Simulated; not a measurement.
System: Ca2NbAlS3O3 (double perovskite-derived) (R3m).

```xyz
10
Lattice="3.0217 1.7446 5.1005 -3.0217 1.7446 5.1005 0.0000 -3.4891 5.1005" Properties=species:S:1:pos:R:3 pbc="T T T"
Ca    0.0000    0.0000   11.5807
Ca    0.0000    0.0000    3.5028
Al    3.0217    1.7446    5.5327
Nb    0.0000    0.0000    7.2888
O     1.5744    0.9090    6.4340
S     0.0000    1.7919    8.9167
O     0.0000   -1.8179    6.4340
S    -1.5518   -0.8960    8.9167
O    -1.5744    0.9090    6.4340
S     1.5518   -0.8960    8.9167
```

The structure was relaxed with PBE. The runs that relaxed it are not among those shown.

Gaps computed with an electronic-structure code without a self-energy: PBE 0.30 eV, PBE+SOC 0.30 eV and HSE06 0.90 eV.

Q: What gap should G0W0 on PBE give (4×4×4 mesh, 811 empty bands, screening to 170 eV, PAW set soft_1 files)?

About 0.83 eV: on its mesh the run moves the gap from 0.30 eV by +0.53 eV. Among the scalar-relativistic levels given, HSE06 is nearest (+0.07 eV). Bands and cutoff are finite, so the gap is not at the basis limit. The miss can reach some tenths of an eV and take either sign; the mesh is an error of its own. The 4×4×4 mesh is coarse for this cell (its supercell is 25 Å along the shortest edge). The RPA ε∞ on it, from the PBE start, is 6.18 and 74.10; such meshes misread the long-range screening, most where the gap is narrow. The RPA ε∞ on this mesh reaches over 25; with a narrow direct gap a coarse mesh can overstate it, and the correction is then too small. The many-body steps are scalar-relativistic: spin-orbit coupling is not in them.

Measured cost of this study's runs, whether or not they are used above (Ca2NbAlS3O3, 10 atoms, cutoff 420 eV), all on 1 × NVIDIA H100 80GB HBM3 (shared by up to 6 runs) with 2 threads of AMD EPYC 7R13 (Zen 3), shared host:

| run | level | k-mesh | empty bands | screening cutoff | frequencies | wall time |
| --- | --- | --- | --- | --- | --- | --- |
| SCF and bands | PBE | 6×6×6 | – | – | – | 11 s |
| G0W0 | PBE | 4×4×4 | 811 | 170 eV | contour deformation | 83 s |
| SCF and bands | HSE06 | 4×4×4 | – | – | – | 38 s |
| SCF and bands | PBE, spin-orbit | 6×6×6 | – | – | – | 8.1 s |

[Paths, hosts, dates, memory and timing lines, banners, echoed tables and standing remarks are left out of the program output.]

[Logs are printed without paths, hosts, clocks, repeated set-up lines and the standing remarks that a program may print on its own settings, such as how far it seeks lower states.]

[Runs of the session that timed out or met a known fault of the program may be left out.]

[Cells called generated may have been cut or substituted from an entry of the Crystallography Open Database or the Materials Project.]

[Hosts, paths, dates, database ids (printed as entryN), source tags and the programs' standing remarks are cut or masked in the printed files.]
